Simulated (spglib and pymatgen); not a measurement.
Space group R-3, hexagonal axes (No. 148); a = b = 9.584 Å, c = 11.994 Å, α = β = 90.00°, γ = 120.00°

| atom | site | symmetry | x | y | z |
|---|---|---|---|---|---|
| Yb | 3a | -3. | 0.0000 | 0.0000 | 0.0000 |
| Mo | 18f | 1 | 0.0172 | 0.1700 | 0.4060 |
| Se | 6c | 3. | 0.0000 | 0.0000 | 0.2392 |
| Se | 18f | 1 | 0.3749 | 0.0020 | 0.2498 |

**Question.** List the spots of the zero-order Laue zone for the beam along [100].

**Answer.** one of each Friedel pair, out to 0.60 1/Å (kinematic intensities, thin crystal, no double diffraction; above 0.5 % of the strongest):

| hkl | g (1/Å) | d (Å) | I (%) |
|---|---|---|---|
| 0 1 -1 | 0.147 | 6.825 | 16 |
| 012 | 0.206 | 4.861 | 9.6 |
| 003 | 0.250 | 3.998 | 11 |
| 021 | 0.255 | 3.922 | 5.2 |
| 0 2 -2 | 0.293 | 3.412 | 3.3 |
| 0 1 -4 | 0.355 | 2.820 | 0.9 |
| 030 | 0.361 | 2.767 | 34 |
| 024 | 0.411 | 2.430 | 18 |
| 015 | 0.434 | 2.304 | 39 |
| 033 | 0.440 | 2.275 | 3.5 |
| 0 3 -3 | 0.440 | 2.275 | 0.7 |
| 0 2 -5 | 0.482 | 2.077 | 3.5 |
| 0 4 -1 | 0.489 | 2.045 | 1.4 |
| 006 | 0.500 | 1.999 | 100 |
| 0 4 -4 | 0.586 | 1.706 | 4.4 |
| 0 1 -7 | 0.596 | 1.678 | 5.2 |

Structure: Materials Project mp-1103921, relaxed with DFT. Analysis: spglib and pymatgen, 0.01 Å.
